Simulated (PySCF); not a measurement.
Gas-phase reaction: 2 C3H8 = C2H6 + C4H10 (isobutane)

Computed with PySCF (xtb for GFN2) and rigid-rotor harmonic-oscillator thermochemistry at 1 bar. 'Table' is the NASA 1993 thermochemical table (part measured, part estimated). † marks an energy on the PBE0/def2-TZVP geometry and frequencies; other levels use their own. MP2 and CCSD(T) freeze the core. 6-31G* has spherical d functions here. All species are closed-shell singlets. MP2 isn't extrapolated to the basis-set limit; its ΔH°(298 K) is -8.9 kJ in def2-SVP and -9.5 kJ in def2-TZVPP. CCSD(T) isn't extrapolated to the basis-set limit. The harmonic model lacks anharmonicity and excited electronic states, which grow with temperature; levels with a mode under 35 cm⁻¹ are left out. Internal rotation in C3H8, C2H6, C4H10 (isobutane) is treated as a harmonic vibration of one conformer, which makes the entropy rough.

```json
[
 {"level": "table", "ΔH°(298 K), kJ": "-9.5", "minus table": "-", "ΔG°(2000 K), kJ": "18.4"},
 {"level": "CCSD(T)/def2-SVP†", "ΔH°(298 K), kJ": "-7.9", "minus table": "1.6", "ΔG°(2000 K), kJ": "21.4"},
 {"level": "GFN2-xTB", "ΔH°(298 K), kJ": "-6.9", "minus table": "2.6", "ΔG°(2000 K), kJ": "21.2"},
 {"level": "HF/6-31G*", "ΔH°(298 K), kJ": "-2.5", "minus table": "7.0", "ΔG°(2000 K), kJ": "28.0"},
 {"level": "HF/def2-TZVP†", "ΔH°(298 K), kJ": "-2.3", "minus table": "7.2", "ΔG°(2000 K), kJ": "26.9"},
 {"level": "M06-2X/def2-TZVP†", "ΔH°(298 K), kJ": "-7.0", "minus table": "2.5", "ΔG°(2000 K), kJ": "22.2"},
 {"level": "MP2/def2-TZVPP†", "ΔH°(298 K), kJ": "-9.5", "minus table": "0.0", "ΔG°(2000 K), kJ": "19.7"},
 {"level": "PBE/def2-SVP", "ΔH°(298 K), kJ": "-3.8", "minus table": "5.7", "ΔG°(2000 K), kJ": "25.5"},
 {"level": "PBE0/def2-TZVP", "ΔH°(298 K), kJ": "-4.4", "minus table": "5.1", "ΔG°(2000 K), kJ": "24.8"},
 {"level": "LDA/def2-TZVP†", "ΔH°(298 K), kJ": "-8.2", "minus table": "1.3", "ΔG°(2000 K), kJ": "21.1"}
]
```
